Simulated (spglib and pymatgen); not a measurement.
```cif
data_B8Co8Ho2
_chemical_formula_sum 'Ho2 Co8 B8'
_space_group_name_H-M_alt 'P42/nmc :1'
_space_group_IT_number 137
_space_group_name_Hall 'P 4n 2n -1n'
_cell_length_a 5.00278
_cell_length_b 5.00278
_cell_length_c 6.97422
_cell_angle_alpha 90.000
_cell_angle_beta 90.000
_cell_angle_gamma 90.000
loop_
_space_group_symop_operation_xyz
  'x, y, z'
  '-y+1/2, x+1/2, z+1/2'
  '-x, -y, z'
  'y+1/2, -x+1/2, z+1/2'
  'x+1/2, -y+1/2, -z+1/2'
  '-y, -x, -z'
  '-x+1/2, y+1/2, -z+1/2'
  'y, x, -z'
  '-x+1/2, -y+1/2, -z+1/2'
  'y, -x, -z'
  'x+1/2, y+1/2, -z+1/2'
  '-y, x, -z'
  '-x, y, z'
  'y+1/2, x+1/2, z+1/2'
  'x, -y, z'
  '-y+1/2, -x+1/2, z+1/2'
loop_
_atom_site_label
_atom_site_type_symbol
_atom_site_symmetry_multiplicity
_atom_site_Wyckoff_symbol
_atom_site_fract_x
_atom_site_fract_y
_atom_site_fract_z
_atom_site_occupancy
Ho1 Ho 2 a 0.00000 0.00000 0.00000 1
Co1 Co 8 g 0.00000 0.24609 0.36276 1
B1 B 8 g 0.32551 0.00000 0.34201 1
```

### Question
Do the factor-group analysis of the Γ-point phonons.

### Answer
Point group 4/mmm, 18 atoms in the primitive cell, 54 modes. Γ = 4A1g + 2A2g + 5B1g + 2B2g + 7Eg + 2A1u + 5A2u + 2B1u + 4B2u + 7Eu. Acoustic: A2u + Eu. IR active: 4A2u + 6Eu. Raman active: 4A1g + 5B1g + 2B2g + 7Eg. Silent: 2A2g + 2A1u + 2B1u + 4B2u. (Labels as in phonopy's character tables, standard setting.)

Coordinates from mp-1188650 of the Materials Project (computed, not measured). Analysis: spglib and pymatgen, 0.01 Å.
